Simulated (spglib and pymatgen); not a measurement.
The cell below is in an arbitrary setting: basis, origin, orientation and order of atoms are not standard.

```xyz
10
Lattice="-7.4303 7.4303 0.0000 0.0000 0.0000 -3.6986 -7.4303 0.0000 -3.6986" Properties=species:S:1:pos:R:3 pbc="T T T"
Cd    -5.4376     2.3576    -4.3903
Cd    -9.1528     6.0728    -4.3903
Cu   -11.9753     5.1801    -4.3903
Cu   -13.7606     6.9655    -4.3903
Cu    -8.2601     3.2503    -4.3903
Cu    -2.6152     1.4650    -0.6917
Ho    -6.7351     4.7754    -2.5410
Ho    -7.8554     1.0602    -6.2396
Ho   -11.5706     7.3702    -2.5410
Ho   -10.4502     3.6550    -6.2396
```

Problem. Reduce this cell to its standard setting and name the space group.

Solution. Tetragonal, point group 4/mmm, Pearson symbol tP10; the primitive cell holds 10 atoms. Sites, in one of the equivalent choices of origin:

Space group P4/mbm (No. 127); a = 7.4303 Å, b = 7.4303 Å, c = 3.6986 Å, α = 90.00°, β = 90.00°, γ = 90.00°

```
atom  site  symmetry       x       y       z
----  ----  --------  ------  ------  ------
Ho      4h      m.2m  0.1746  0.3254  0.5000
Cd      2a     4/m..  0.0000  0.0000  0.0000
Cu      4g      m.2m  0.3799  0.1201  0.0000
```

The structure is the DFT-relaxed one (GGA, GGA+U or r2SCAN) of Materials Project entry mp-1205581. (spglib and pymatgen; tolerance 0.01 Å.)
